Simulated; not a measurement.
## InP: B_T against temperature, fitted and tested on a withheld row

The database entry behind the starting cell differs from later determinations by our own check (0.1 to 0.3 % short, probably kX units), so it need not match the best structure at ambient conditions.

System: InP, 1 In and 1 P in the cell, space group F-43m. Cell as run: a = 4.120, b = 4.120, c = 4.120 Å, angles 60.0, 60.0, 60.0°, 2 atoms. From the study “How InP (F-43m) expands on warming”.

Method: DFT LDA, scalar-relativistic, plane waves, PAW. Settings shared by all rows: cutoff 487.2 eV, 12×12×12 k-mesh, fixed occupations, search for lower states off, menu sort level, 2×2×2 q-mesh, PAW set soft 2. The program's warnings: phonon interpolation lacks quadrupole term and thermal expansion settings.

Quasi-harmonic; a, b, c are the run's own cell vectors.

Results; the value marked ? is withheld:

```tsv
temperature (K)	B_T (GPa)
0	70.18
50	70.07
100	69.74
150	69.31
200	68.82
250	68.31
298.15	67.81
300	67.79
350	67.26
400	?
450	66.20
500	65.68
550	65.15
600	64.62
650	64.10
700	63.58
750	63.06
800	62.54
```

**Question.** Choose a law, fit it, and give the withheld B_T (temperature = 400 K).

**Law.** Once most modes are excited, both the growth of the volume and the vibrations' own part of the curvature go almost in proportion to T, so B_T is close to a straight line. Only rows from 300 K up are used. In symbols, B_T = c0 + c1 τ, τ = T/100 K, with B_T in GPa.

**Fit.** Least squares on 10 rows: the means are 5.65 for τ and 64.998 for the value; the sums about the means are Sxx = 25.025 and Sxy = -26.282. So c1 = Sxy/Sxx = -1.0502 and c0 = 64.998 − c1 × 5.65 = 70.9318.

```tsv
temperature (K)	τ	computed	fit	computed − fit
300	3	67.79	67.781	0.009
350	3.5	67.26	67.256	0.004
450	4.5	66.20	66.206	-0.006
500	5	65.68	65.681	-0.001
550	5.5	65.15	65.156	-0.006
600	6	64.62	64.631	-0.011
650	6.5	64.10	64.105	-0.005
700	7	63.58	63.580	0.000
750	7.5	63.06	63.055	0.005
800	8	62.54	62.530	0.010
```

The modulus falls by 1.05 GPa for each 100 K, 1.5 % of its value at 300 K.

**Prediction.** At temperature = 400 K, τ = 4, so the law predicts 66.731 GPa. The computed value is 66.73 GPa, within one unit of its last digit of the prediction. The row lies between fitted rows, so this is an interpolation. The miss is of the size of the rounding of the printed values.

Wall times in the study that this comes from, which may hold more runs than are used here (InP, 2 atoms), all on 8 threads of Arm Neoverse V1, shared host:

| run | level | k-mesh | cutoff | q-mesh | wall time |
| --- | --- | --- | --- | --- | --- |
| SCF | LDA | 6×6×6 | 420 eV | – | 0.37 s |
| cell relaxation | LDA | 10×10×10 | 420 eV | – | 2.2 s |
| cell relaxation | LDA | 12×12×12 | 420 eV | – | 1.9 s |
| DFPT phonons and thermal expansion | LDA | 12×12×12 | 487.2 eV | 2×2×2 | 3.3 min |
| DFPT phonons and thermal expansion | LDA | 12×12×12 | 487.2 eV | 4×4×4 | 13 min |
| cell relaxation | PBE | 12×12×12 | 420 eV | – | 4 s |
| DFPT phonons and thermal expansion | PBE | 12×12×12 | 487.2 eV | 4×4×4 | 15 min |

[Logs are printed without paths, hosts, clocks, repeated set-up lines and the standing remarks that a program may print on its own settings, such as how far it seeks lower states.]

[Hosts, paths, dates, database ids (printed as entryN), source tags and the programs' standing remarks are cut or masked in the printed files.]

[A step with changed settings may run another functional than the one named; its input shows which.]

[Pressures of single members of a volume series are the stress at the run's cutoff; with an incomplete basis they can lie off −dE/dV of the same runs, and they are not shown converged.]
